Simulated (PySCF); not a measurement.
Gas-phase reaction: 2 B(CH3)3 + 2 CH4 + C2Cl4 ⇌ 2 BHCl2 + 2 CH3C(CH3)2CH3

Method: PySCF energies plus ideal-gas RRHO corrections (1 bar). † marks an energy on the PBE0/def2-TZVP geometry and frequencies. MP2 and CCSD(T) freeze the core. All species are closed-shell singlets. B3LYP is the form with VWN-RPA correlation. Methyl groups turn as free rotors in B(CH3)3. MP2 isn't extrapolated to the basis-set limit; its ΔH°(298 K) is -535.5 kJ in def2-SVP and -460.8 kJ in def2-TZVPP. CCSD(T) isn't extrapolated to the basis-set limit. The harmonic model lacks anharmonicity and excited electronic states, which grow with temperature; levels with a mode under 35 cm⁻¹ are left out. Internal rotation in CH3C(CH3)2CH3 is treated as a harmonic vibration of one conformer, which makes the entropy rough. Soft modes under 120 cm⁻¹ make the harmonic entropy rough for C2Cl4.

ΔH° and ΔS° at 298 K: B3LYP/def2-TZVP† -382 kJ, -201 J/K; CCSD(T)/def2-SVP† -531 kJ, -201 J/K; MP2/def2-TZVPP† -461 kJ, -201 J/K.

Problem. With the heat capacities included, give log10 K (1 bar) at 800, 1000, 1400, 2000, 2500 K from B3LYP/def2-TZVP†, CCSD(T)/def2-SVP†, MP2/def2-TZVPP†.

Solution. 
| T (K) | B3LYP/def2-TZVP† | CCSD(T)/def2-SVP† | MP2/def2-TZVPP† |
|---|---|---|---|
| 800 | 14.5 | 24.2 | 19.6 |
| 1000 | 9.6 | 17.4 | 13.7 |
| 1400 | 4.1 | 9.7 | 7.1 |
| 2000 | 0.3 | 4.2 | 2.3 |
| 2500 | -1.4 | 1.7 | 0.2 |
